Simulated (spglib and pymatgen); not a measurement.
**LuH$_{2}$ClO$_{2}$: a form to analyse**

An unreduced description of a crystal follows.

```xyz
12
Lattice="2.9510 0.2170 5.8220 5.0115 -2.5909 -4.1451 -2.6114 4.7069 2.8497" Properties=species:S:1:pos:R:3 pbc="T T T"
Cl     0.0111     2.2379     2.8658
Cl     3.1202     0.7406     1.5814
H      0.7251     0.3204     1.0569
H      2.4061     2.6581     3.3904
H      0.7666     2.7802     5.1514
H      2.3646     0.1983    -0.7042
Lu     3.3639     3.1950     6.0420
Lu     2.7183     0.0005     4.2272
O      4.9456     0.2910     4.2293
O      3.0621     2.2899     4.0045
O      1.1366     2.9045     6.0400
O      0.0691     0.6886     0.4427
```

**Question.** Find the space group, the conventional cell and the occupied Wyckoff positions.

**Answer.** Monoclinic, point group 2/m, Pearson symbol mP12; the primitive cell holds 12 atoms. Sites, in one of the equivalent choices of origin:

Space group P2₁/m (No. 11); a = 6.0905 Å, b = 3.4519 Å, c = 6.5308 Å, α = γ = 90.00°, β = 104.42°

```tsv
atom	site	symmetry	x	y	z
Lu	2e	m	0.2778	0.7500	0.1027
H	2e	m	0.1255	0.2500	0.7640
H	2e	m	0.6270	0.2500	0.3061
Cl	2e	m	0.2249	0.2500	0.4200
O	2e	m	0.1057	0.2500	0.9069
O	2e	m	0.5420	0.2500	0.1590
```

Structure: Materials Project mp-1095529, relaxed with DFT. Worked out with spglib and pymatgen to 0.01 Å.
